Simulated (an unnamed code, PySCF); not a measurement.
Two conformers of C3H5NO (SMILES N#CCCO), B3LYP-D3(BJ)/def2-TZVP minima.
Conformer 1 (charge 0, multiplicity 1):
```
atom    x (Å)    y (Å)    z (Å)
----  -------  -------  -------
N      2.1597   1.3143   0.4626
C      1.4767   0.4267   0.2010
C      0.5419  -0.6448  -0.1204
C     -0.9090  -0.2044   0.1370
O     -1.2929   0.8852  -0.6737
H      0.7821  -1.5234   0.4836
H      0.6623  -0.9139  -1.1716
H     -1.0411   0.0176   1.2012
H     -1.5718  -1.0293  -0.1233
H     -0.8080   1.6720  -0.3965
```
Conformer 2 (charge 0, multiplicity 1, Z-matrix in Å and degrees):
```
C
H 1 1.0936
H 1 1.0938 2 106.90
C 1 1.4581 2 108.62 3 117.05
N 4 1.1494 2 149.63 1 -179.22
C 1 1.5356 2 109.40 3 -119.15
H 6 1.0895 1 109.71 2 -63.61
H 6 1.0959 7 108.03 1 -117.63
O 6 1.4119 7 105.98 8 -119.86
H 9 0.9635 6 109.50 7 173.60
```

No zero-point or thermal terms.

Cores are frozen in the correlated methods. Rows in 3-21G carry no dispersion term and start afresh at each structure.

The values were computed with the unnamed code with Gaussian orbitals; PySCF for 3-21G rows.

Question: Estimate the electronic energy of conformer 2 less that of conformer 1 that wB97X-V/def2-TZVPP returns for this input.

Answer: 90 meV

Question: What is the computed electronic energy of conformer 2 less that of conformer 1 (HF/3-21G)?

Answer: 74 meV

Question: What electronic energy of conformer 2 less that of conformer 1 does MP2/cc-pVDZ give?

Answer: 85 meV
